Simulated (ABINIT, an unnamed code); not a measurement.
Planning a run of ABINIT 10.8.3 on MoS2 (P6_3/mmc). The input:

```
acell 3*1.0 Angstrom
rprim 
  3.169000000004 -0.000000000001 0.000000000000
  -1.584500000001 2.744434504597 0.000000000000
  0.000000000000 0.000000000000 12.324000000000
ntypat 2
znucl 42 16
natom 6
typat 1 1 2 2 2 2
xred 
  0.333333333333 0.666666666667 0.250000000000
  0.666666666667 0.333333333333 0.750000000000
  0.333333333333 0.666666666667 0.623000000000
  0.666666666667 0.333333333333 0.123000000000
  0.333333333333 0.666666666667 0.877000000000
  0.666666666667 0.333333333333 0.377000000000
pp_dirpath "pseudos"
pseudos "Mo.upf, S.upf"
ecut 36
ngkpt 6 6 1
nshiftk 1
shiftk 0 0 0
kptopt 1
chksymbreak 0
istwfk *1
occopt 1
irdwfk 1
optdriver 3
nband 93
ecuteps 3.5
inclvkb 2
awtr 1
symchi 1
indata_prefix "in"
outdata_prefix "out"
tmpdata_prefix "tmp"
```

The database entry behind the starting cell differs from later determinations by our own check (about 0.3 % long), so it need not match the best structure at ambient conditions.

```sh
OMP_NUM_THREADS=1 mpirun -n 4 abinit run.abi > log
```

Question: How long will it take on 4 MPI ranks of Arm Neoverse V2, shared host, and how much memory?

It took 78 s; on shared hardware allow 39 s to 2.6 min. Peak host memory was 1.6 GiB.

[Paths, hosts, dates, memory and timing lines, banners, echoed tables and standing remarks are left out of the program output.]

[Logs are printed without paths, hosts, clocks, repeated set-up lines and the standing remarks that a program may print on its own settings, such as how far it seeks lower states.]

[Runs of the session that timed out or met a known fault of the program may be left out.]

[Hosts, paths, dates, database ids (printed as entryN), source tags and the programs' standing remarks are cut or masked in the printed files.]

[G0W0 gaps are taken among the corrected bands and points alone; a level outside them can change the order at an edge.]

[Where the unnamed code stands beside ABINIT at settings called matched, ABINIT's density can come from a denser mesh and the files from another edition; pairs whose starting gaps differed by over 0.03 eV were left out, so agreement reads better than it is.]
